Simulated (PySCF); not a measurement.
Gas-phase reaction: Ge3H8 + 3 SiH3 + H ⇌ 3 H3SiGeH3

Energies from PySCF, thermal terms from the rigid-rotor harmonic-oscillator model, ideal gas at 1 bar. † marks an energy on the PBE0/def2-TZVP geometry and frequencies; other levels use their own. MP2 freezes the core. Open shells (unrestricted): SiH3 (multiplicity 2), H (multiplicity 2); the rest are closed-shell singlets. Ge: all electrons, no relativistic terms. MP2 isn't extrapolated to the basis-set limit; its ΔH°(298 K) is -623.6 kJ in def2-SVP and -653.1 kJ in def2-TZVPP. The harmonic model lacks anharmonicity and excited electronic states, which grow with temperature; levels with a mode under 35 cm⁻¹ are left out. Internal rotation in Ge3H8, H3SiGeH3 is treated as a harmonic vibration of one conformer, which makes the entropy rough.

ΔH° and ΔS° at 298 K: MP2/def2-SVP† -624 kJ, -274 J/K; PBE/def2-TZVP† -651 kJ, -274 J/K; PBE0/def2-QZVP† -655 kJ, -274 J/K; PBE0/def2-SVP† -655 kJ, -274 J/K; PBE0/def2-TZVP -654 kJ, -274 J/K; r2SCAN/def2-TZVP† -644 kJ, -274 J/K.

Question: With the heat capacities included, give log10 K (1 bar) at 500, 600, 800, 1000, 1400 K from MP2/def2-SVP†, PBE/def2-TZVP†, PBE0/def2-QZVP†, PBE0/def2-SVP†, PBE0/def2-TZVP, r2SCAN/def2-TZVP†.

Answer: 
```csv
T (K),MP2/def2-SVP†,PBE/def2-TZVP†,PBE0/def2-QZVP†,PBE0/def2-SVP†,PBE0/def2-TZVP,r2SCAN/def2-TZVP†
500,50.7,53.6,54.0,54.0,54.0,52.9
600,39.9,42.2,42.6,42.6,42.5,41.7
800,26.2,28.0,28.3,28.3,28.3,27.6
1000,18.1,19.5,19.7,19.7,19.7,19.2
1400,8.8,9.9,10.0,10.0,10.0,9.6
```
